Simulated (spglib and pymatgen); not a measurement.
## LaSn2Pd: one structure

Space group Cmcm (No. 63); a = 4.557 Å, b = 19.259 Å, c = 4.633 Å, α = β = γ = 90.00°

```tsv
atom	site	symmetry	x	y	z
La	4c	m2m	0.0000	0.1086	0.7500
Sn	4c	m2m	0.0000	0.2511	0.2500
Sn	4c	m2m	0.0000	0.5419	0.2500
Pd	4c	m2m	0.0000	0.6770	0.2500
```

### Question
Compute the powder pattern for neutron radiation (λ = 1.5401 Å).

### Answer
Simulated powder pattern, neutron, λ = 1.5401 Å (kinematic, ideal powder, no thermal factors, coherent scattering alone; the 30 strongest lines at most, above 1 %, up to 2θ = 90°):

| 2θ (°) | d (Å) | I/Imax (%) | hkl |
|---|---|---|---|
| 27.82 | 3.203 | 15 | (111) |
| 30.35 | 2.942 | 36 | (150) |
| 30.81 | 2.899 | 100 | (131) |
| 33.94 | 2.638 | 33 | (061) |
| 38.83 | 2.316 | 41 | (002) |
| 39.51 | 2.278 | 40 | (200) |
| 42.26 | 2.136 | 21 | (081) |
| 43.03 | 2.100 | 19 | (171) |
| 46.85 | 1.937 | 24 | (190) |
| 50.07 | 1.820 | 30 | (152) |
| 53.05 | 1.724 | 30 | (261) |
| 56.60 | 1.624 | 43 | (202) |
| 59.23 | 1.558 | 25 | (281) |
| 59.95 | 1.541 | 20 | (1 11 1) |
| 62.43 | 1.486 | 31 | (192) |
| 65.37 | 1.426 | 28 | (133) |
| 66.30 | 1.408 | 27 | (331) |
| 67.20 | 1.392 | 10 | (063) |
| 68.08 | 1.376 | 15 | (0 14 0) |
| 76.88 | 1.239 | 12 | (390) |
| 79.34 | 1.206 | 15 | (352) |
| 80.85 | 1.188 | 17 | (263) |
| 81.24 | 1.183 | 24 | (0 14 2) |
| 81.67 | 1.178 | 24 | (2 14 0) |
| 83.35 | 1.158 | 13 | (004) |
| 85.06 | 1.139 | 13 | (400) |
| 86.01 | 1.129 | 15 | (283) |
| 86.64 | 1.122 | 13 | (1 11 3) |
| 87.49 | 1.114 | 13 | (3 11 1) |
| 89.66 | 1.092 | 20 | (392) |

Structure: Materials Project mp-978016, relaxed with DFT. By spglib and pymatgen, symprec 0.01 Å.
